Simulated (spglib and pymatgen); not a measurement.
Space group C2/m (No. 12); a = 13.325 Å, b = 4.079 Å, c = 15.466 Å, α = γ = 90.00°, β = 115.43°

| atom | site | symmetry | x | y | z |
|---|---|---|---|---|---|
| Mn | 2c | 2/m | 0.5000 | 0.5000 | 0.5000 |
| Mn | 2a | 2/m | 0.0000 | 0.0000 | 0.0000 |
| Bi | 4i | m | 0.2210 | 0.0000 | 0.3722 |
| Bi | 4i | m | 0.3519 | 0.0000 | 0.1372 |
| Se | 4i | m | 0.1570 | 0.5000 | 0.0436 |
| Se | 4i | m | 0.0127 | 0.0000 | 0.1736 |
| Se | 4i | m | 0.3995 | 0.0000 | 0.5545 |
| Se | 4i | m | 0.1664 | 0.0000 | 0.6778 |

Problem. What layers does a cut along (110) meet, and what is the surface unit cell?

Solution. Surface mesh 6.968 Å × 14.116 Å, angle 92.5°, area 98.26 Å². The stacking repeats (up to a lateral shift) every 3.863 Å. Layers (atoms within 0.1 Å grouped), per mesh:

```json
[
 {"layer": "1", "height (Å)": "0.00", "atoms": "Se", "gap to next (Å)": "0.20"},
 {"layer": "2", "height (Å)": "0.20", "atoms": "Bi Se", "gap to next (Å)": "0.49"},
 {"layer": "3", "height (Å)": "0.69", "atoms": "Bi", "gap to next (Å)": "0.21"},
 {"layer": "4", "height (Å)": "0.90", "atoms": "Se", "gap to next (Å)": "0.64"},
 {"layer": "5", "height (Å)": "1.54", "atoms": "Se2 Mn2", "gap to next (Å)": "0.64"},
 {"layer": "6", "height (Å)": "2.19", "atoms": "Se", "gap to next (Å)": "0.21"},
 {"layer": "7", "height (Å)": "2.40", "atoms": "Bi", "gap to next (Å)": "0.49"},
 {"layer": "8", "height (Å)": "2.89", "atoms": "Se Bi", "gap to next (Å)": "0.20"},
 {"layer": "9", "height (Å)": "3.09", "atoms": "Se", "gap to next (Å)": "0.78"}
]
```

Structure: Materials Project mp-1104183, relaxed with DFT. Analysis: spglib and pymatgen, 0.01 Å.
